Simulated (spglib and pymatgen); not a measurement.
Space group Fd-3m, origin choice 1 (No. 227); a = b = c = 10.893 Å, α = β = γ = 90.00°

```tsv
atom	site	symmetry	x	y	z
Yb	16d	.-3m	0.6250	0.6250	0.6250
Mn	8a	-43m	0.0000	0.0000	0.0000
S	32e	.3m	0.3680	0.3680	0.3680
```

**Question.** Do the factor-group analysis of the Γ-point phonons.

**Answer.** Point group m-3m, 14 atoms in the primitive cell, 42 modes. Γ = A1g + Eg + T1g + 3T2g + 2A2u + 2Eu + 5T1u + 2T2u. Acoustic: T1u. IR active: 4T1u. Raman active: A1g + Eg + 3T2g. Silent: T1g + 2A2u + 2Eu + 2T2u. (Labels as in phonopy's character tables, standard setting.)

Structure: Materials Project mp-20213, relaxed with DFT. By spglib and pymatgen, symprec 0.01 Å.
